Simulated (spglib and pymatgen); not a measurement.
## Rb₄SbRhCl₁₂: one structure

```yaml
crystal:
  lattice:
    - [7.09112, 0.00000, 0.00000]
    - [0.00000, 7.09112, 0.00000]
    - [0.00000, 0.00000, 10.20412]
  atoms:
    - { symbol: Rb, position: [0.50000, 0.00000, 0.78320] }
    - { symbol: Rb, position: [0.50000, 0.00000, 0.21680] }
    - { symbol: Rb, position: [0.00000, 0.50000, 0.78320] }
    - { symbol: Rb, position: [0.00000, 0.50000, 0.21680] }
    - { symbol: Sb, position: [0.50000, 0.50000, 0.50000] }
    - { symbol: Rh, position: [0.00000, 0.00000, 0.00000] }
    - { symbol: Cl, position: [0.00000, 0.00000, 0.76817] }
    - { symbol: Cl, position: [0.00000, 0.00000, 0.23183] }
    - { symbol: Cl, position: [0.50000, 0.50000, 0.26480] }
    - { symbol: Cl, position: [0.50000, 0.50000, 0.73520] }
    - { symbol: Cl, position: [0.73849, 0.73849, 0.50000] }
    - { symbol: Cl, position: [0.26151, 0.26151, 0.50000] }
    - { symbol: Cl, position: [0.26151, 0.73849, 0.50000] }
    - { symbol: Cl, position: [0.73849, 0.26151, 0.50000] }
    - { symbol: Cl, position: [0.23551, 0.23551, 0.00000] }
    - { symbol: Cl, position: [0.76449, 0.76449, 0.00000] }
    - { symbol: Cl, position: [0.76449, 0.23551, 0.00000] }
    - { symbol: Cl, position: [0.23551, 0.76449, 0.00000] }
```

Q: Convert this structure to an XYZ file.

A: 
```xyz
18
Lattice="7.0911 0.0000 0.0000 0.0000 7.0911 0.0000 0.0000 0.0000 10.2041" Properties=species:S:1:pos:R:3 pbc="T T T"
Rb     3.5456     0.0000     7.9919
Rb     3.5456     0.0000     2.2123
Rb     0.0000     3.5456     7.9919
Rb     0.0000     3.5456     2.2123
Sb     3.5456     3.5456     5.1021
Rh     0.0000     0.0000     0.0000
Cl     0.0000     0.0000     7.8385
Cl     0.0000     0.0000     2.3656
Cl     3.5456     3.5456     2.7021
Cl     3.5456     3.5456     7.5021
Cl     5.2367     5.2367     5.1021
Cl     1.8544     1.8544     5.1021
Cl     1.8544     5.2367     5.1021
Cl     5.2367     1.8544     5.1021
Cl     1.6700     1.6700     0.0000
Cl     5.4211     5.4211     0.0000
Cl     5.4211     1.6700     0.0000
Cl     1.6700     5.4211     0.0000
```

The structure is the DFT-relaxed one (GGA, GGA+U or r2SCAN) of Materials Project entry mp-1219625. Analysis: spglib and pymatgen, 0.01 Å.
